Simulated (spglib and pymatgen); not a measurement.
**HgS4 in Pbcm**

Space group Pbcm (No. 57); a = 13.1259 Å, b = 12.0426 Å, c = 14.0759 Å, α = β = γ = 90.00°

```tsv
atom	site	symmetry	x	y	z
Hg	4d	..m	0.1099	0.1055	0.2500
S	8e	1	0.5171	0.1159	0.1490
S	8e	1	0.3747	0.1295	0.1546
```

**Question.** Generate every atomic position in the conventional cell.

**Answer.** 20 atoms, in fractional coordinates:

```tsv
atom	x	y	z
Hg	0.1099	0.1055	0.2500
Hg	0.1099	0.3945	0.7500
Hg	0.8901	0.6055	0.2500
Hg	0.8901	0.8945	0.7500
S	0.4829	0.6159	0.1490
S	0.4829	0.6159	0.3510
S	0.4829	0.8841	0.6490
S	0.4829	0.8841	0.8510
S	0.5171	0.1159	0.1490
S	0.5171	0.1159	0.3510
S	0.5171	0.3841	0.6490
S	0.5171	0.3841	0.8510
S	0.3747	0.1295	0.1546
S	0.3747	0.1295	0.3454
S	0.3747	0.3705	0.6546
S	0.3747	0.3705	0.8454
S	0.6253	0.6295	0.1546
S	0.6253	0.6295	0.3454
S	0.6253	0.8705	0.6546
S	0.6253	0.8705	0.8454
```

Coordinates from mp-1106367 of the Materials Project (computed, not measured). Worked out with spglib and pymatgen to 0.01 Å.
